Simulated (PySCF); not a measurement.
Gas-phase reaction: 2 BH3 → B2H6

Method: PySCF energies plus ideal-gas RRHO corrections (1 bar). † marks an energy on the PBE0/def2-TZVP geometry and frequencies; other levels use their own. All species are closed-shell singlets. The harmonic model lacks anharmonicity and excited electronic states, which grow with temperature; levels with a mode under 35 cm⁻¹ are left out.

| level | ΔE electronic, kJ | ΔH°(298 K), kJ | ΔS°(298 K), J/K | ΔG°(600 K), kJ |
|---|---|---|---|---|
| HF/def2-TZVP† | -90 | -71 | -144 | 17 |
| PBE/def2-SVP | -222 | -204 | -143 | -117 |
| PBE/def2-TZVP† | -215 | -195 | -144 | -108 |
| PBE0/def2-SVP† | -212 | -193 | -144 | -105 |
| PBE0/def2-TZVP | -206 | -186 | -144 | -99 |
ΔH° is lowest at PBE/def2-SVP and highest at HF/def2-TZVP†. No reference value is set beside these.
